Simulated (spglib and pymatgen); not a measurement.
Space group Pm-3m (No. 221); a = b = c = 3.7989 Å, α = β = γ = 90.00°

| atom | site | symmetry | x | y | z |
|---|---|---|---|---|---|
| Tb | 1b | m-3m | 0.5000 | 0.5000 | 0.5000 |
| Mg | 1a | m-3m | 0.0000 | 0.0000 | 0.0000 |

Q: Which reflections appear in the electron diffraction pattern down [001]?

A: one of each Friedel pair, out to 0.79 1/Å (kinematic intensities, thin crystal, no double diffraction; above 0.5 % of the strongest):

```json
[
 {"hkl": "100", "g (1/Å)": "0.263", "d (Å)": "3.799", "I (%)": "42"},
 {"hkl": "010", "g (1/Å)": "0.263", "d (Å)": "3.799", "I (%)": "42"},
 {"hkl": "110", "g (1/Å)": "0.372", "d (Å)": "2.686", "I (%)": "100"},
 {"hkl": "1 -1 0", "g (1/Å)": "0.372", "d (Å)": "2.686", "I (%)": "100"},
 {"hkl": "200", "g (1/Å)": "0.526", "d (Å)": "1.899", "I (%)": "55"},
 {"hkl": "020", "g (1/Å)": "0.526", "d (Å)": "1.899", "I (%)": "55"},
 {"hkl": "210", "g (1/Å)": "0.589", "d (Å)": "1.699", "I (%)": "15"},
 {"hkl": "2 -1 0", "g (1/Å)": "0.589", "d (Å)": "1.699", "I (%)": "15"},
 {"hkl": "120", "g (1/Å)": "0.589", "d (Å)": "1.699", "I (%)": "15"},
 {"hkl": "1 -2 0", "g (1/Å)": "0.589", "d (Å)": "1.699", "I (%)": "15"},
 {"hkl": "220", "g (1/Å)": "0.745", "d (Å)": "1.343", "I (%)": "28"},
 {"hkl": "2 -2 0", "g (1/Å)": "0.745", "d (Å)": "1.343", "I (%)": "28"},
 {"hkl": "300", "g (1/Å)": "0.790", "d (Å)": "1.266", "I (%)": "9.0"},
 {"hkl": "030", "g (1/Å)": "0.790", "d (Å)": "1.266", "I (%)": "9.0"}
]
```

Structure: Materials Project mp-1635, relaxed with DFT. Analysis: spglib and pymatgen, 0.01 Å.
